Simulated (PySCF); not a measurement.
CH4O2Si. Atoms are numbered in the order given.

```xyz
8

O      1.0108     1.3000     0.2145
C      0.5420     0.1997     0.0733
O      1.3031    -0.9152     0.0656
Si    -1.3309    -0.1970    -0.1591
H      2.2255    -0.6288     0.1905
H     -1.5087    -0.9214    -1.4470
H     -2.0723     1.0894    -0.1671
H     -1.7749    -1.0587     0.9703
```

Geometry: ωB97X-D3(BJ)/def2-SVP. Other conformers were not sampled.

Level of theory: TDA-ωB97X/def2-SVPD (PySCF).

Vertical excitations. Gas-phase values at a fixed geometry.

| state | energy (eV) | λ (nm) | f | main pairs |
|---|---|---|---|---|
| S1 | 5.18 | 239 | 0.004 | HOMO→LUMO 93 % |
| S2 | 7.85 | 158 | 0.074 | HOMO→LUMO+1 57 %, HOMO−1→LUMO 22 %, HOMO→LUMO+3 10 % |
| S3 | 8.11 | 153 | 0.037 | HOMO→LUMO+2 30 %, HOMO→LUMO+3 28 %, HOMO−1→LUMO 17 %, HOMO→LUMO+1 14 % |
| S4 | 8.34 | 149 | 0.000 | HOMO−4→LUMO 62 %, HOMO−3→LUMO 21 % |
| S5 | 8.52 | 145 | 0.199 | HOMO→LUMO+2 52 %, HOMO→LUMO+4 15 %, HOMO−1→LUMO 11 %, HOMO→LUMO+1 10 % |
| S6 | 8.77 | 141 | 0.006 | HOMO−3→LUMO 36 %, HOMO−2→LUMO 18 %, HOMO−4→LUMO 17 %, HOMO→LUMO+5 13 % |
| S7 | 8.82 | 141 | 0.069 | HOMO−1→LUMO 30 %, HOMO→LUMO+3 23 %, HOMO→LUMO+4 21 %, HOMO−2→LUMO 6 % |
| S8 | 9.00 | 138 | 0.001 | HOMO→LUMO+5 71 % |
| S9 | 9.05 | 137 | 0.081 | HOMO−2→LUMO 43 %, HOMO−3→LUMO+2 21 %, HOMO−3→LUMO 18 %, HOMO−2→LUMO+2 7 % |
| S10 | 9.11 | 136 | 0.003 | HOMO−1→LUMO+1 59 %, HOMO−1→LUMO+3 24 % |
| T1 | 4.51 | 275 | 0 | HOMO→LUMO 94 % |
| T2 | 5.87 | 211 | 0 | HOMO−1→LUMO 87 % |
| T3 | 7.65 | 162 | 0 | HOMO−4→LUMO 78 % |
| T4 | 7.73 | 160 | 0 | HOMO→LUMO+1 59 %, HOMO→LUMO+2 30 % |
Triplets are in the Tamm–Dancoff approximation.
